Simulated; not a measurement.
# KBaLaWO6 (F-43m): how G0W0 depends on its starting point

One-shot GW is not self-consistent; how far does the start matter for KBaLaWO6 (F-43m)?

Main program and level: unnamed code; G0W0 on several functionals, plane waves, PAW.

This is a report of a sequence of runs, with most program output left out.

In doubt: masses and optical values from hybrid runs of this build are listed as unsure, which bears on the screening that GW takes from such a start.

### 1. The structure

It takes space group F-43m (No. 216, cubic). The conventional cell has a = 8.689 Å, b = 8.689 Å, c = 8.689 Å, α = 90.00°, β = 90.00°, γ = 90.00°. Nearest to K lie 12 O at 3.08 Å. Ba has 12 O at 3.08 Å nearest. La has 6 O at 2.39 Å nearest. Nearest to W lie 6 O at 1.96 Å. Nearest to O lie 1 W at 1.96 Å and 1 La at 2.39 Å and 2 K at 3.08 Å and 2 Ba at 3.08 Å. Farther neighbours and most contacts between anions are not listed.

The cell and positions are those that the Materials Project relaxed with its own functionals (PBE, PBE+U or r2SCAN), kept fixed. Spin-orbit coupling is left out unless a step names it.

### 2. G0W0 on PBE

Now the one-shot GW correction: screening in the RPA, then the self-energy of the levels asked for. This step takes PAW set soft_1 files.

This step: G0W0 on PBE, plane waves, PAW; PAW set soft_1.

input.yaml reads:

```yaml
crystal:
  lattice:
    - [0.0, 4.34454689, 4.34454689]
    - [4.34454689, 0.0, 4.34454689]
    - [4.34454689, 4.34454689, 0.0]
  atoms:
    - { symbol: K, position: [0.25, 0.25, 0.25] }
    - { symbol: Ba, position: [0.75, 0.75, 0.75] }
    - { symbol: La, position: [0.0, 0.0, 0.0] }
    - { symbol: W, position: [0.5, 0.5, 0.5] }
    - { symbol: O, position: [0.72548586, 0.27451414, 0.27451414] }
    - { symbol: O, position: [0.27451414, 0.72548586, 0.72548586] }
    - { symbol: O, position: [0.72548586, 0.72548586, 0.27451414] }
    - { symbol: O, position: [0.27451414, 0.27451414, 0.72548586] }
    - { symbol: O, position: [0.27451414, 0.72548586, 0.27451414] }
    - { symbol: O, position: [0.72548586, 0.27451414, 0.72548586] }
kpoints:
  mp_grid: { grid: [4, 4, 4] }
hamiltonian:
  xc: pbe
  pseudopotentials: { kind: paw, paw: { folder: soft_1 } }
scf:
  occupations: { method: fixed }
gw:
  n_empty_bands: 899
  ecut_chi: 180.0
  qp_bands: [v3, c3]
  qp_kpoints: band_edges
  screening: { model: contour_deformation }
```

On the command line:

```console
$ dft run input.yaml --threads 2 --pin off --max-ram 92160MiB --backend cuda --events-out ev --progress --plain --runs-dir out --devices 1 --max-vram 13GiB
```

Elapsed: 72 s, on 1 × NVIDIA H100 80GB HBM3 (shared by 6 runs) with 2 threads of AMD EPYC 7R13 (Zen 3), shared host; peak memory 3 GiB; 1.8 min of CPU time.

This step gave:

| Property | Result |
| --- | --- |
| bands summed | 939 |
| RPA ε∞ on this mesh (eigenvalues) | 4.418, 4.418, 4.418 |
| plane waves in the screening matrix | 893 |
| q-points in the mesh | 64 |
| G0W0 gap on the mesh | 3.707 eV |
| k of the valence top | 0, 0, 0 |
| k of the conduction bottom | 0, -0.5, -0.5 |
| starting gap on the mesh | 2.495 eV |
| Z at the valence top | 0.7171 |
| Z at the conduction bottom | 0.7883 |
| least direct G0W0 gap on the computed points | 3.744 eV |

The gap on the mesh goes from 2.50 eV to 3.71 eV, a correction of +1.21 eV. Between the two edge states, bare exchange in place of the xc potential would open the gap by 10.06 eV, and correlation takes back 8.85 eV.

### 3. G0W0 on r2SCAN

The same correction from a different start measures what one shot leaves open.

This step: G0W0 on r2SCAN, plane waves, PAW; PAW set soft_1.

input.yaml: that of step 2 with these lines changed.

```diff
@@ -19,3 +19,3 @@
 hamiltonian:
-  xc: pbe
+  xc: r2scan
   pseudopotentials: { kind: paw, paw: { folder: soft_1 } }
```

Run time: 89 s. Hardware: 1 × NVIDIA H100 80GB HBM3 (shared by 6 runs) with 2 threads; peak memory 3.4 GiB.

Numbers from this step:

* bands summed: 939
* RPA ε∞ on this mesh (eigenvalues): 4.018, 4.018, 4.018
* plane waves in the screening matrix: 893
* q-points in the mesh: 64
* G0W0 gap on the mesh: 3.877 eV
* k of the valence top: 0, 0, 0
* k of the conduction bottom: 0, -0.5, -0.5
* starting gap on the mesh: 2.844 eV
* Z at the valence top: 0.7314
* Z at the conduction bottom: 0.7970
* least direct G0W0 gap on the computed points: 3.913 eV

Against the run with 4×4×4 mesh, 899 empty bands, screening to 180 eV, PAW set soft_1 files on PBE, the gap moves by +0.17 eV, while the start moved by +0.35 eV.

### 4. G0W0 on HSE06

This step: G0W0 on HSE06, plane waves, PAW; PAW set soft_1.

input.yaml: that of step 3 with these lines changed.

```diff
@@ -19,3 +19,3 @@
 hamiltonian:
-  xc: r2scan
+  xc: hse06
   pseudopotentials: { kind: paw, paw: { folder: soft_1 } }
```

It took 3.8 min on 1 × NVIDIA H100 80GB HBM3 (shared by 6 runs) with 2 threads; peak memory 3.3 GiB; 5.2 min of CPU time.

Numbers from this step:

| Quantity | Value |
| --- | --- |
| bands summed | 939 |
| RPA ε∞ on this mesh (eigenvalues) | 3.545, 3.545, 3.545 |
| plane waves in the screening matrix | 893 |
| G0W0 gap on the mesh | 4.219 eV |
| k of the valence top | 0, 0, 0 |
| k of the conduction bottom | 0, -0.5, -0.5 |
| starting gap on the mesh | 3.786 eV |
| least direct G0W0 gap on the computed points | 4.256 eV |

Against the run with 4×4×4 mesh, 899 empty bands, screening to 180 eV, PAW set soft_1 files on r2SCAN, the gap moves by +0.34 eV, while the start moved by +0.94 eV.

### 5. Side by side

All on the 4×4×4 mesh with 899 empty bands and screening to 180 eV. Times are wall times on 1 × NVIDIA H100 80GB HBM3 (shared by 6 runs) with 2 threads of AMD EPYC 7R13 (Zen 3), shared host, good to a factor of about two.

```tsv
start	starting gap (eV)	shift (eV)	G0W0 gap (eV)	RPA ε∞ (harmonic mean)	Z (valence, conduction)	time
PBE	2.50	+1.21	3.71	4.42	0.72, 0.79	72 s
r2SCAN	2.84	+1.03	3.88	4.02	0.73, 0.80	89 s
HSE06	3.79	+0.43	4.22	3.54	0.76, 0.82	3.8 min
```

The parts of the quasiparticle energy at the two band edges (eV; QP = start + Σx + Σc − Vxc):

```tsv
run	edge	start	Σx	Σc	Vxc	Z	QP
PBE	valence top	7.79	-25.49	4.44	-20.43	0.72	7.17
PBE	conduction bottom	10.29	-12.80	-4.41	-17.80	0.79	10.88
r2SCAN	valence top	7.45	-25.51	4.28	-20.86	0.73	7.09
r2SCAN	conduction bottom	10.30	-13.00	-4.41	-18.08	0.80	10.97
HSE06	valence top	6.77	-25.52	3.99	-21.51	0.76	6.76
HSE06	conduction bottom	10.56	-12.42	-4.26	-17.10	0.82	10.98
```

For a hybrid start, Vxc holds its share of exact exchange.

### 6. Summary of results

* G0W0@PBE: 3.71 eV (start 2.50 eV)
* G0W0@r2SCAN: 3.88 eV (start 2.84 eV)
* G0W0@HSE06: 4.22 eV (start 3.79 eV)
* known limits: not at the basis limit; f levels unsure; no spin-orbit coupling

In words: The starting gaps span 1.29 eV and the G0W0 gaps 0.51 eV. Between PBE and HSE06, 0.51 eV of the 1.29 eV survives, 40 %. HSE06 screens less than PBE (ε∞ 3.54 against 4.42). Of the 0.51 eV by which its G0W0 gap is higher, the correlation part gives +0.60 eV, and exchange with the one-particle terms, which follow the orbitals, −0.09 eV. The smallest correction, +0.43 eV, is on HSE06, the start nearest to reproducing itself. Bands and cutoff are finite, so the gap is not at the basis limit. The miss can reach some tenths of an eV and take either sign; the mesh is an error of its own. Empty 4f levels lie among the conduction bands. Their place in the start is unsure; it enters the screening, and the edge itself where they lie low. The many-body steps are scalar-relativistic: spin-orbit coupling is not in them.

[Paths, hosts, dates, memory and timing lines, banners, echoed tables and standing remarks are left out of the program output.]

[Logs are printed without paths, hosts, clocks, repeated set-up lines and the standing remarks that a program may print on its own settings, such as how far it seeks lower states.]

[Runs of the session that timed out or met a known fault of the program may be left out.]

[Cells called generated may have been cut or substituted from an entry of the Crystallography Open Database or the Materials Project.]

[Hosts, paths, dates, database ids (printed as entryN), source tags and the programs' standing remarks are cut or masked in the printed files.]
